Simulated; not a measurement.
# VGe in Pm-3m

Space group Pm-3m (No. 221); a = b = c = 3.101 Å, α = β = γ = 90.00°

| atom | site | symmetry | x | y | z |
|---|---|---|---|---|---|
| V | 1a | m-3m | 0.0000 | 0.0000 | 0.0000 |
| Ge | 1b | m-3m | 0.5000 | 0.5000 | 0.5000 |

Describe the stacking of atomic layers parallel to (211) and the surface mesh of an ideal cut.

Surface mesh 4.385 Å × 5.371 Å, angle 90.0°, area 23.55 Å². The stacking repeats (up to a lateral shift) every 1.266 Å. Layers (atoms within 0.1 Å grouped), per mesh:

```json
[
 {"layer": "1", "height (Å)": "0.00", "atoms": "Ge V", "gap to next (Å)": "1.27"}
]
```

The structure was relaxed: PBE, magnetic, in a state not proven the lowest, no dispersion term. The cell is a decorated prototype, which may or may not be a known phase. Analysis: spglib and pymatgen, 0.01 Å.
